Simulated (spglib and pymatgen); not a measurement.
```
CELL_PARAMETERS angstrom
      6.51310    -3.79072     0.00000
      6.51310     3.79072     0.00000
     -3.20225     0.00000     5.79597
ATOMIC_POSITIONS crystal
  Ag 0.29188 0.29188 0.03288
  Ag 0.58833 0.58833 0.80045
  Ag 0.00062 0.00062 0.00579
  P  0.81014 0.81014 0.04382
  P  0.49117 0.49117 0.05214
  P  0.08305 0.08305 0.72791
  P  0.26431 0.77689 0.53071
  P  0.77689 0.26431 0.53071
  P  0.61310 0.91104 0.50090
  P  0.91104 0.61310 0.50090
  P  0.61116 0.05486 0.27147
  P  0.05486 0.61116 0.27147
  P  0.35154 0.80792 0.26563
  P  0.80792 0.35154 0.26563
```

Task: Find the space group, the conventional cell and the occupied Wyckoff positions.

Result: Monoclinic, point group m, Pearson symbol mS28; the primitive cell holds 14 atoms. Sites, in one of the equivalent choices of origin:

Space group Cm (No. 8); a = 13.0262 Å, b = 7.5814 Å, c = 6.6218 Å, α = γ = 90.00°, β = 118.92°

```tsv
atom	site	symmetry	x	y	z
Ag	2a	m	0.2081	0.5000	0.9671
Ag	2a	m	0.4117	0.0000	0.1996
Ag	2a	m	0.4994	0.5000	0.9942
P	2a	m	0.1899	0.0000	0.9562
P	2a	m	0.0088	0.5000	0.9479
P	2a	m	0.4169	0.5000	0.2721
P	4b	1	0.4794	0.2563	0.4693
P	4b	1	0.2379	0.1490	0.4991
P	4b	1	0.1670	0.2218	0.7285
P	4b	1	0.4203	0.2282	0.7344
```

Coordinates from mp-27821 of the Materials Project (computed, not measured). Analysis: spglib and pymatgen, 0.01 Å.
